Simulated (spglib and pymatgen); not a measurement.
Space group R-3m, hexagonal axes (No. 166); a = 3.903 Å, b = 3.903 Å, c = 37.837 Å, α = 90.00°, β = 90.00°, γ = 120.00°

| atom | site | symmetry | x | y | z |
|---|---|---|---|---|---|
| Cd | 6c | 3m | 0.0000 | 0.0000 | 0.2083 |
| Cd | 6c | 3m | 0.0000 | 0.0000 | 0.3740 |
| S | 3a | -3m | 0.0000 | 0.0000 | 0.0000 |
| F | 6c | 3m | 0.0000 | 0.0000 | 0.1457 |
| F | 6c | 3m | 0.0000 | 0.0000 | 0.4370 |
| F | 6c | 3m | 0.0000 | 0.0000 | 0.2704 |

Problem. Do the factor-group analysis of the Γ-point phonons.

Solution. Point group -3m, 11 atoms in the primitive cell, 33 modes. Γ = 5A1g + 5Eg + 6A2u + 6Eu. Acoustic: A2u + Eu. IR active: 5A2u + 5Eu. Raman active: 5A1g + 5Eg. Silent: none. (Labels as in phonopy's character tables, standard setting.)

Coordinates from mp-1021492 of the Materials Project (computed, not measured). (spglib and pymatgen; tolerance 0.01 Å.)
